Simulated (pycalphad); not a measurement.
All values are pycalphad results on the COST 507 light-alloy database (1999) (1 atm), not direct measurements. The data set is of 1999 and partly superseded. Phase fractions are per mole of atoms. Kinetics are ignored, which matters at the lower temperatures.

### Question
Give the equilibrium state of Ta-9.495Al (wt.%) at 500 K.

### Answer
SIGMA, fraction 0.900, with 8.8 Al wt.%; AL3TA2_L, fraction 0.100, with 18.3 Al wt.%.

### Question
Give the equilibrium state of Ta-9.495Al (wt.%) at 1925 K.

### Answer
SIGMA, fraction 0.709, with 8.1 Al wt.%; liquid, fraction 0.291, with 13.6 Al wt.%.

Database names, with the compositions (at.%) that they take in these runs: SIGMA: Ta 59-70 Al 30-41; AL3TA2_L: Al 60 Ta 40.
